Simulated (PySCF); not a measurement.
Gas-phase reaction: GeHF3 + 5 GeH3F = 4 F2 + 2 Ge3H8

Energies from PySCF, thermal terms from the rigid-rotor harmonic-oscillator model, ideal gas at 1 bar. † marks an energy on the PBE0/def2-TZVP geometry and frequencies; other levels use their own. MP2 freezes the core. All species are closed-shell singlets. Ge: all electrons, no relativistic terms. GeHF3: computed as isolated molecules; such fragments, hydroxides, amides, oligomers or adducts are transient or little studied in the gas. MP2 isn't extrapolated to the basis-set limit.

M06-2X/def2-TZVP† gives ΔH°(298 K) = 2657 kJ.

Problem. What do PBE/def2-SVP, ωB97M-V/def2-TZVP†, MP2/def2-SVP† give?

Solution. PBE/def2-SVP: 2248 kJ; ωB97M-V/def2-TZVP†: 2455 kJ; MP2/def2-SVP†: 2544 kJ. For scale, ΔH°(298 K) is 2657 kJ at this level, 2455 kJ at ωB97M-V/def2-TZVP†, and runs from 2248 to 2765 kJ over the 18 levels computed.
